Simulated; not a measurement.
Output of a run (abridged):

```
Pseudopotentials: kind: paw
Pseudopotential: Au, paw, valence charge 19
Crystal: 4 atoms, lattice volume = 154.228 Å³
Basis set: ecut = 420 eV, 2985 PW (Γ), exchange–correlation on 40×60×250 points (8 copies of the dense FFT grid, shifted against one another)
Bands: 46, of which v1, the nominal top of the filled ones, is band 38 counted from 1 (37 counted from 0)
Symmetry: 8 space group operations
k-points: 66 of 441
Initial density: superposition of atomic densities (neutral atoms: chi_scale 0, normalization atom)
Initial wavefunctions: pseudopotential atomic-orbital guess
Eigensolver: davidson
Functional: x = pbe(κ = 0.804, μ = 0.2195149727645171), c = pbe(β = 0.06672455060314922)
SCF iter   1: F=—  HF=-52604.843951 eV  |F-HF|=—  |Δ(HF+E_count)|=         —  Δρ=4.26e-2  dr2=3.51e0  ethr=3.10e-3  p=0.000 e·Å  D=1.34e-13 V/Å  ΔV_dip=-0.00 eV  dr2_dipole=5.98e-10  V_vac-E_F(+/−)=4.32/4.32 eV  ⟨swp⟩=6.9  Hψ=12304  notcnv=0  defer=28
all-band conjugate gradients solve this SCF's bands
efield: sawtooth ramp at fractional position 0.9500 (placed from the atoms, in the widest stretch of the axis that holds none …
preconditioner: auto → LDOS
SCF iter   2: F=—  HF=-52604.962283 eV  |F-HF|=—  |Δ(HF+E_count)|=   1.18e-1  S|Δr|=    0.00e0  Δρ=4.58e-2  dr2=3.20e0  ethr=3.10e-3  p=0.000 e·Å  D=2.13e-4 V/Å  ΔV_dip=-0.00 eV  dr2_dipole=1.11e-6  V_vac-E_F(+/−)=5.42/5.42 eV  ⟨swp⟩=3.2  Hψ=7437  [...]
SCF iter   3: F=—  HF=-52603.929564 eV  |F-HF|=—  |Δ(HF+E_count)|=    1.03e0  S|Δr|=    0.00e0  Δρ=2.90e-3  dr2=1.54e-2  ethr=3.10e-3  p=0.000 e·Å  D=8.37e-5 V/Å  ΔV_dip=-0.00 eV  dr2_dipole=8.74e-7  V_vac-E_F(+/−)=5.12/5.12 eV  ⟨swp⟩=2.6  Hψ=5748  [...]
SCF iter   4: F=—  HF=-52603.925830 eV  |F-HF|=—  |Δ(HF+E_count)|=   3.73e-3  S|Δr|=    0.00e0  Δρ=9.13e-4  dr2=2.09e-3  ethr=2.03e-5  p=0.000 e·Å  D=9.30e-6 V/Å  ΔV_dip=-0.00 eV  dr2_dipole=1.33e-7  V_vac-E_F(+/−)=5.10/5.10 eV  ⟨swp⟩=3.3  Hψ=6768  [...]
SCF iter   5: F=—  HF=-52603.925844 eV  |F-HF|=—  |Δ(HF+E_count)|=   1.36e-5  S|Δr|=    0.00e0  Δρ=3.85e-4  dr2=3.94e-4  ethr=2.75e-6  p=0.000 e·Å  D=3.69e-5 V/Å  ΔV_dip=-0.00 eV  dr2_dipole=3.20e-8  V_vac-E_F(+/−)=5.11/5.11 eV  ⟨swp⟩=2.0  Hψ=4330  [...]
SCF iter   6: F=—  HF=-52603.925827 eV  |F-HF|=—  |Δ(HF+E_count)|=   1.67e-5  S|Δr|=    0.00e0  Δρ=1.24e-4  dr2=2.44e-5  ethr=5.19e-7  p=0.000 e·Å  D=5.22e-6 V/Å  ΔV_dip=-0.00 eV  dr2_dipole=9.12e-9  V_vac-E_F(+/−)=5.10/5.10 eV  ⟨swp⟩=2.0  Hψ=4361  [...]
SCF iter   7: F=—  HF=-52603.925587 eV  |F-HF|=—  |Δ(HF+E_count)|=   2.40e-4  S|Δr|=    0.00e0  Δρ=2.62e-5  dr2=1.48e-6  ethr=3.21e-8  p=0.000 e·Å  D=5.83e-6 V/Å  ΔV_dip=-0.00 eV  dr2_dipole=2.87e-10  V_vac-E_F(+/−)=5.09/5.09 eV  ⟨swp⟩=2.0  Hψ=4428  [...]
SCF iter   8: F=—  HF=-52603.925588 eV  |F-HF|=—  |Δ(HF+E_count)|=   1.09e-6  S|Δr|=    0.00e0  Δρ=9.32e-6  dr2=1.85e-7  ethr=1.95e-9  p=-0.000 e·Å  D=-2.83e-6 V/Å  ΔV_dip=0.00 eV  dr2_dipole=1.14e-10  V_vac-E_F(+/−)=5.09/5.09 eV  ⟨swp⟩=2.0  Hψ=4325 [...]
SCF iter   9: F=-52603.925588 eV  HF=-52603.925588 eV  |F-HF|=1.20e-8  |Δ(HF+E_count)|=   2.28e-8  S|Δr|=    0.00e0  Δρ=3.60e-6  dr2=2.46e-8  ethr=1.32e-10  p=0.000 e·Å  D=1.62e-6 V/Å  ΔV_dip=-0.00 eV  dr2_dipole=2.86e-12  V_vac-E_F(+/−)=5.09/5.09 [...]
WARN: efield: at this solve's end the planar-averaged density reaches 4.77e-5 e/Å³ inside the ramp window [0.8952, 0.1048] (bound 1e-5 e/Å³), and -3.00e-5 e/Å³ …
SCF 1 converged in 9 iterations: F = -52603.925588 eV  dr2 = 2.46e-8
SCF converged after 9 iterations
Stability not checked (fill_not_monotonic)
Free energy (F): -52603.925588 eV
Harris-Foulkes:  -52603.925588 eV  (|F-HF|=1.20e-8)
Internal energy: -52603.924453 eV  (E = F + TS)
E sigma→0 (E₀):  -52603.925210 eV
Entropy (-TS):   -0.001134 eV (-0.284 meV/atom)
Fermi energy:    6.162335 eV
Dipole field:    D = 0.000004 V/Å  (p = 0.000004 e·Å, saw-weighted, corrected)
Work function:   Φ+ = 5.0907 eV   Φ− = 5.0909 eV
Levels:          The Fermi level and band energies are counted from a zero that moves with the ramp; work functions are not
Vacuum region:   at the solve's end the planar-averaged density reaches 4.77e-5 e/Å³ inside the ramp window [0.8952, 0.1048] (bound 1e-5 e/Å³), and -3.00e-5 …
--- Per-component energies (eV) ---
  E_band       = -1891.765837
  E_kinetic    = 2309.543370
  E_local      = -64561.823178  (includes V_loc(G=0)·N_el)
  E_nonlocal   = 392.957933
  E_hartree    = 31298.050930
  E_xc         = -858.216619
  E_vxc        = -1041.601209  (∫ρ·V_xc dr)
  E_paw        = -38927.581363  (= ΣΔE_a)
  E_vpaw       = -1586.951445  (= ΣTr[D̂ρ^β])
  E_aug_tail   = 0.006693  (compensation charges beyond the density's cutoff)
  E_efield     = 0.000000  (sawtooth field / dipole correction)
  E_vefield    = 0.000000  (∫n·V_field dr)
  E_ewald      = 17743.137781
  E_smearing   = -0.001134  (= −TS)
  E_closure    = -0.000000  (closes the sum)
  Σ components = -52603.925588   (vs F -52603.925588, Δ=0.00e0)
--- Forces (eV/Å), atoms counted from 1 ---
  atom   1  Au     0.00000000     0.00000000    -0.08743164
  atom   2  Au     0.00000000     0.00000000    -0.01690081
  atom   3  Au    -0.00000000     0.00000000     0.01686156
  atom   4  Au     0.00000000     0.00000000     0.08744714
  max |Σ_I F_I| component: 2.38e-5 eV/Å
--- Band table (eV; the first three rows and the last of 66) ---
  k-point 0: bands = ["-99.1798", "-99.1735", "-98.7015", "-98.7014", "-50.6002", "-50.5164", "-50.5164", "-50.5108", "-50.4812", "-50.4812", "-50.0418", "-50.0418", "-50.0417", "-50.0417", "-50.0264", "-50.0256", "-2.7033", "-1.2029", "-0.2036", [...]
  k-point 1: bands = ["-99.1797", "-99.1734", "-98.7014", "-98.7013", "-50.5997", "-50.5218", "-50.5161", "-50.5079", "-50.4836", "-50.4812", "-50.0441", "-50.0441", "-50.0416", "-50.0416", "-50.0262", "-50.0255", "-2.6535", "-1.1599", "-0.1683", [...]
  k-point 2: bands = ["-99.1793", "-99.1733", "-98.7012", "-98.7011", "-50.5983", "-50.5318", "-50.5149", "-50.5052", "-50.4905", "-50.4812", "-50.0509", "-50.0508", "-50.0412", "-50.0411", "-50.0256", "-50.0250", "-2.5067", "-1.0384", "-0.0787", [...]
  k-point 65: bands = ["-99.1696", "-99.1695", "-98.6944", "-98.6943", "-50.6216", "-50.6216", "-50.5708", "-50.5701", "-50.5336", "-50.5327", "-50.1371", "-50.1371", "-50.1369", "-50.1369", "-50.0121", "-50.0121", "-0.1364", "-0.1316", "0.1546", [...]
```

The structure:

```xyz
4
Lattice="2.9065 0.0000 0.0000 -2.9065 2.9065 0.0000 0.0000 0.0000 18.2569" Properties=species:S:1:pos:R:3 pbc="T T T"
Au     0.0000     0.0000     8.0856
Au     1.4532     1.4532     6.0000
Au     0.0000     0.0000    12.2569
Au     1.4532     1.4532    10.1713
```

Problem. What input produced this log?

Solution. Other spellings and defaults could give the same log, and not every line can be read from it. The input that was run (DFT, PBE, plane waves, PAW files):

Input for the program:
```yaml
# Au
crystal:
  lattice:
    - [2.906484, 0.000000, 0.000000]
    - [-2.906484, 2.906484, 0.000000]
    - [0.000000, 0.000000, 18.256900]
  atoms:
    - { symbol: Au, position: [0.000000, 0.000000, 0.442879] }
    - { symbol: Au, position: [1.000000, 0.500000, 0.328643] }
    - { symbol: Au, position: [0.000000, 0.000000, 0.671357] }
    - { symbol: Au, position: [1.000000, 0.500000, 0.557121] }
basis:
  ecutwfc: 420.0 eV
kpoints:
  mp_grid: { grid: [21, 21, 1] }
hamiltonian:
  xc: pbe
  pseudopotentials: { paw: { folder: ./paw }, kind: paw }
efield:
  axis: 3
  dipole_correction: true
scf:
  occupations: { method: cold, width: 0.1 eV }
output:
  forces: true
  eigenvalues: true
```

The starting cell comes from a database of computed structures (which also holds hypothetical and non-ambient phases and stackings), without a prior relaxation at this level. The slab is cut from that crystal, and its faces are unrelaxed. Its lattice was rescaled in the plane by a random factor within 2.5 % of one. Spin-orbit coupling is off.

The program is a first-principles code.
